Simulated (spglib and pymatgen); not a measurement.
# HoMgSn structure problem

An unreduced description of a crystal follows.

```cif
data_Ho2Mg2Sn2
_chemical_formula_sum 'Ho2 Mg2 Sn2'
_space_group_name_H-M_alt 'P 1'
_space_group_IT_number 1
_cell_length_a 16.38357
_cell_length_b 4.36738
_cell_length_c 8.47785
_cell_angle_alpha 75.074
_cell_angle_beta 14.926
_cell_angle_gamma 74.540
loop_
_space_group_symop_operation_xyz
  'x, y, z'
loop_
_atom_site_label
_atom_site_type_symbol
_atom_site_fract_x
_atom_site_fract_y
_atom_site_fract_z
_atom_site_occupancy
Ho1 Ho 0.26014 0.20074 0.75088 1
Ho2 Ho 0.59388 0.86700 0.75088 1
Mg1 Mg 0.92701 0.03387 0.75088 1
Mg2 Mg 0.42701 0.53387 0.75088 1
Sn1 Sn 0.06349 0.39739 0.75088 1
Sn2 Sn 0.79053 0.67035 0.75088 1
```

Reduce this cell to its standard setting and name the space group.

Tetragonal, point group 4/mmm, Pearson symbol tI12; the primitive cell holds 6 atoms. Sites, in one of the equivalent choices of origin:

Space group I4/mmm (No. 139); a = b = 4.367 Å, c = 15.791 Å, α = β = γ = 90.00°

```
atom  site  symmetry       x       y       z
----  ----  --------  ------  ------  ------
Ho      4e       4mm  0.0000  0.0000  0.3331
Mg      4c      mmm.  0.0000  0.5000  0.0000
Sn      4e       4mm  0.0000  0.0000  0.1365
```

Coordinates from mp-977388 of the Materials Project (computed, not measured). By spglib and pymatgen, symprec 0.01 Å.
